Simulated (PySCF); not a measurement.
C2H6O2Si2, SMILES C1=CO[SiH2][SiH2]O1. Geometry optimised at B3LYP-D3(BJ)/def2-SVP. This is a generated structure with no PubChem entry under its InChIKey; it may be hypothetical.

Calculation: PySCF with B3LYP-D3(BJ)/def2-SVP.

Harmonic wavenumbers (cm⁻¹): 93, 94, 252, 311, 418, 445, 528, 581, 691, 712, 718, 723, 764, 776, 862, 885, 893, 948, 963, 1074, 1196, 1341, 1393, 1732, 2203, 2205, 2246, 2247, 3190, 3210. Rotational constants (GHz): 2.970, 2.771, 1.529; symmetry number 2.

Work out the zero-point energy and the ideal-gas rigid-rotor harmonic-oscillator thermochemistry at 298.15 K and 1 atm.

ZPE = ½ Σ hcν = ½ × 33694 cm⁻¹ = 201.53 kJ/mol. H − E(el) = 222.62 kJ/mol. Entropy in J/(mol K): translation 168.27, rotation 109.87, vibration 64.90, total 343.04. G − E(el) = 120.34 kJ/mol. Cp = 118.04 J/(mol K). Modes under 150 cm⁻¹ make the vibrational entropy uncertain.
